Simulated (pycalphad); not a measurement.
An equivalent pycalphad script:

```python
from pycalphad import Database, equilibrium, calculate, variables as v
import numpy as np
db = Database('COST507.tdb')
comps = ['FE', 'MG', 'VA']
phases = ['BCC_A2', 'FCC_A1', 'HCP_A3', 'LIQUID']
eq = equilibrium(db, comps, phases, {v.X('MG'): 0.2285, v.T: np.arange(1650, 349, -50), v.P: 101325, v.N: 1}, output=['HM', 'SM'])
```

Computed with pycalphad from the COST 507 light-alloy database (1999), at 1 atm. No gas phase is included, though pure Mg would boil below 1377 °C. These are 1990s assessments: newer ones move some temperatures and phases. Phase fractions are per mole of atoms. Diffusion is slow at the low end, where real alloys seldom reach equilibrium.

Results at three of the temperatures:

```
T = 1000.00 K, P = 101325 Pa, N = 1 mol of atoms
G = -43380 J/mol, H = 25659 J/mol, S = 69.04 J/(mol K)  (SER reference)
chemical potentials (J/mol): Fe -42274, Mg -47114
phase             fraction      x(Fe)      x(Mg)
BCC_A2              0.7716     0.9998   0.000178
LIQUID              0.2284   0.000177     0.9998
```

```
T = 950.00 K, P = 101325 Pa, N = 1 mol of atoms
G = -39989 J/mol, H = 23276 J/mol, S = 66.60 J/(mol K)  (SER reference)
chemical potentials (J/mol): Fe -38992, Mg -43358
phase             fraction      x(Fe)      x(Mg)
BCC_A2              0.7716     0.9999   0.000106
LIQUID              0.2284   0.000106     0.9999
```

```
T = 700.00 K, P = 101325 Pa, N = 1 mol of atoms
G = -25274 J/mol, H = 11656 J/mol, S = 52.76 J/(mol K)  (SER reference)
chemical potentials (J/mol): Fe -24467, Mg -28000
phase             fraction      x(Fe)      x(Mg)
BCC_A2              0.7715     1.0000   2.78e-06
HCP_A3              0.2285   7.82e-08     1.0000
```

Changes of the phase set, refined by bisection:

```csv
T (°C),phases above,phases below
910.3,fcc + liquid,bcc + liquid
649.8,bcc + liquid,bcc + hcp
```

BCC_A2 is bcc; HCP_A3 is hcp.
